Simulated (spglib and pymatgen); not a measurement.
**CsSrF$_{3}$ structure problem**

```cif
data_CsF3Sr
_chemical_formula_sum 'Cs1 Sr1 F3'
_space_group_name_H-M_alt 'Pm-3m'
_space_group_IT_number 221
_space_group_name_Hall '-P 4 2 3'
_cell_length_a 4.76325
_cell_length_b 4.76325
_cell_length_c 4.76325
_cell_angle_alpha 90.000
_cell_angle_beta 90.000
_cell_angle_gamma 90.000
loop_
_atom_site_label
_atom_site_type_symbol
_atom_site_symmetry_multiplicity
_atom_site_Wyckoff_symbol
_atom_site_fract_x
_atom_site_fract_y
_atom_site_fract_z
_atom_site_occupancy
Cs1 Cs 1 a 0.00000 0.00000 0.00000 1
Sr1 Sr 1 b 0.50000 0.50000 0.50000 1
F1 F 3 c 0.00000 0.50000 0.50000 1
```

### Question
List the strongest reflections for neutron radiation (λ = 1.5401 Å).

### Answer
Simulated powder pattern, neutron, λ = 1.5401 Å (kinematic, ideal powder, no thermal factors, coherent scattering alone; the 30 strongest lines at most, above 1 %, up to 2θ = 90°):

```csv
2θ (°),d (Å),I/Imax (%),hkl
18.61,4.763,22,(100)
26.43,3.368,19,(110)
32.52,2.750,45,(111)
37.73,2.382,94,(200)
42.38,2.130,19,(210)
46.66,1.945,14,(211)
54.42,1.684,100,(220)
58.02,1.588,14,(221)+(300)
61.49,1.506,8.8,(310)
64.85,1.436,42,(311)
68.11,1.375,48,(222)
71.31,1.321,8.2,(320)
74.44,1.273,14,(321)
80.58,1.191,29,(400)
83.60,1.155,14,(410)+(322)
86.61,1.123,8.7,(411)+(330)
89.61,1.093,29,(331)
```

Structure: Materials Project mp-8397, relaxed with DFT. (spglib and pymatgen; tolerance 0.01 Å.)
